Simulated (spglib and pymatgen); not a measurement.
**RbSn3: a form to analyse**

This cell was written in a non-standard basis with a shifted origin.

```
RbSn3
1.0
   -2.45702    -8.45961     3.79112
    7.91065    10.44726     3.84313
   -6.97514    -2.74427    -2.44555
Rb Sn
2 6
Direct
  0.06081   0.36233   0.32451
  0.56081   0.52900   0.82451
  0.56081   0.06769   0.82451
  0.56081   0.06769   0.44057
  0.56081   0.45162   0.20845
  0.06081   0.82365   0.32451
  0.06081   0.82365   0.70845
  0.06081   0.43971   0.94057
```

Problem. What is the symmetry of this crystal? Give space group, standard cell and sites.

Solution. Hexagonal, point group 6/mmm, Pearson symbol hP8; the primitive cell holds 8 atoms. Sites, in one of the equivalent choices of origin:

Space group P6₃/mmc (No. 194); a = b = 7.884 Å, c = 5.460 Å, α = β = 90.00°, γ = 120.00°

```csv
atom,site,symmetry,x,y,z
Rb,2d,-6m2,0.6667,0.3333,0.2500
Sn,6h,mm2,0.1280,0.2560,0.2500
```

Structure: Materials Project mp-867229, relaxed with DFT. (spglib and pymatgen; tolerance 0.01 Å.)
